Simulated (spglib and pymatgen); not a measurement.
# EuTiO3 in Pm-3m

Space group Pm-3m (No. 221); a = b = c = 3.904 Å, α = β = γ = 90.00°

```json
[
 {"atom": "Eu", "site": "1a", "symmetry": "m-3m", "x": "0.0000", "y": "0.0000", "z": "0.0000"},
 {"atom": "Ti", "site": "1b", "symmetry": "m-3m", "x": "0.5000", "y": "0.5000", "z": "0.5000"},
 {"atom": "O", "site": "3c", "symmetry": "4/mm.m", "x": "0.0000", "y": "0.5000", "z": "0.5000"}
]
```

Q: Describe the stacking of atomic layers parallel to (110) and the surface mesh of an ideal cut.

A: Surface mesh 3.904 Å × 5.521 Å, angle 90.0°, area 21.55 Å². The stacking repeats (up to a lateral shift) every 2.760 Å. Layers (atoms within 0.1 Å grouped), per mesh:

| layer | height (Å) | atoms | formal charge | gap to next (Å) |
|---|---|---|---|---|
| 1 | 0.00 | O2 | -4 | 1.38 |
| 2 | 1.38 | O Ti Eu | +4 | 1.38 |

With formal charges Eu +2, Ti +4, O -2: every repeat unit of whole layers carries a dipole, Tasker type III (polar); the ideal cut needs charge compensation.

Coordinates from mp-22246 of the Materials Project (computed, not measured). Worked out with spglib and pymatgen to 0.01 Å.
